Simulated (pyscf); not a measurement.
A first-order saddle from PySCF, ωB97X-D3(BJ)/def2-SVP:

```xyz
11

Ge    -2.4923     0.7208    -0.0702
S     -0.9226    -0.9951     0.7439
Ge     0.8008    -0.2175    -0.5206
H     -2.9178    -0.3766    -1.1032
H     -3.7378     0.9539     0.7779
H     -1.8716     1.8074    -0.9494
H      2.0319    -0.9920    -0.0511
H      0.3910    -0.6009    -1.9430
H      0.8694     1.2815    -0.2682
Br    -1.1887     2.0261     1.9362
H     -0.6219    -0.1884     1.8110
```
Charge 0, spin multiplicity 1.

Surface: singlet, charge 0. Lowest wavenumbers (cm⁻¹): 168i, 26, 73, 98, 179.

Task: Which two sides does it connect, and which bonds change?

Result: H₃Ge–S–GeH₃ + hydrogen bromide (HBr) ⇌ H₃Ge–Br + HS–GeH₃, a four-centre exchange read from left to right: Ge–S, Br–H broken and Br–Ge, H–S formed. At ωB97M-D3(BJ)/def2-TZVP it lies +20.6 kcal/mol from the left side and +28.3 kcal/mol from the right (each side as separated species at their lowest minima found). On the reactant side the descent ends in a complex, 5.4 kcal/mol under the separated species and 23.1 kcal/mol under the saddle at ωB97X-D3(BJ)/def2-TZVP. On the product side the descent ends in a complex (not fully relaxed), 5.3 kcal/mol under the separated species and 29.9 kcal/mol under the saddle at ωB97X-D3(BJ)/def2-TZVP. At ωB97X-D3(BJ)/def2-TZVP the barrier from the zero used here is 17.7 kcal/mol. This is the saddle that the search found; another between the same sides may lie lower. Elements up to Kr have no core potential and no relativistic terms here.
